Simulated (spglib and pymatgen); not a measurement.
Space group I4/mcm (No. 140); a = b = 11.820 Å, c = 5.706 Å, α = β = γ = 90.00°

```
atom  site  symmetry       x       y       z
----  ----  --------  ------  ------  ------
Ce      4b      -42m  0.0000  0.5000  0.2500
Ce     16k       m..  0.2280  0.0916  0.0000
Ga      4a       422  0.0000  0.0000  0.2500
Ga      8h      m.2m  0.1599  0.3401  0.0000
```

Question: Compute the powder pattern for neutron radiation (λ = 1.5401 Å).

Answer: Simulated powder pattern, neutron, λ = 1.5401 Å (kinematic, ideal powder, no thermal factors, coherent scattering alone; the 30 strongest lines at most, above 1 %, up to 2θ = 90°):

```tsv
2θ (°)	I/Imax (%)	hkl
31.32	19	(002)
31.44	50	(321)
33.88	93	(420)
34.88	75	(202)
34.99	100	(411)
38.15	33	(222)
44.07	34	(402)
44.16	61	(521)
45.45	20	(332)
54.36	18	(442)
55.82	18	(323)
58.14	42	(413)
59.02	15	(622)
59.09	15	(721)
59.49	15	(730)
64.54	35	(712)+(552)
64.78	33	(523)
65.34	25	(004)
65.61	56	(642)
65.68	27	(811)+(741)
67.12	33	(660)
69.88	21	(831)
72.30	13	(910)
75.67	51	(424)
79.91	15	(842)
83.08	20	(813)+(743)
84.82	25	(932)
86.99	16	(833)
89.12	26	(10 4 0)
89.69	31	(862)+(10 0 2)
```

Coordinates from mp-542328 of the Materials Project (computed, not measured). (spglib and pymatgen; tolerance 0.01 Å.)
